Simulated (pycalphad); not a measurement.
CALPHAD calculation (pycalphad, COST 507 light-alloy database (1999)), 1 atm. These are 1990s assessments: newer ones move some temperatures and phases. Kinetics are ignored, which matters at the lower temperatures.

Molar enthalpy of Fe-0.93Al (at.%) in equilibrium (SER reference):

| T (K) | H (kJ/mol) | phases |
|---|---|---|
| 1950 | 77.90 | liquid |
| 1900 | 75.61 | liquid |
| 1850 | 73.31 | liquid |
| 1800 | 57.05 | bcc |
| 1750 | 55.00 | bcc |
| 1650 | 50.96 | bcc |
| 1550 | 46.58 | fcc |
| 1450 | 42.92 | fcc |
| 1350 | 39.34 | fcc |
| 1250 | 35.61 | fcc + bcc |
| 1150 | 31.13 | bcc |
| 1050 | 26.66 | bcc |
| 950 | 21.30 | bcc |
| 850 | 16.72 | bcc |
| 750 | 12.75 | bcc |
| 650 | 9.22 | bcc |
| 550 | 6.01 | bcc |

Cooling from 1850 K to 1800 K, across the freezing range, releases 16.3 kJ/mol, or 293 J/g. The slope is 46 J/(mol K) in the liquid and 41 J/(mol K) just below the solidus, where it includes any heat of precipitation. Liquidus 1812 K, solidus 1812 K. Changes were sought between steps of 50 K, so a narrower field can be missed.
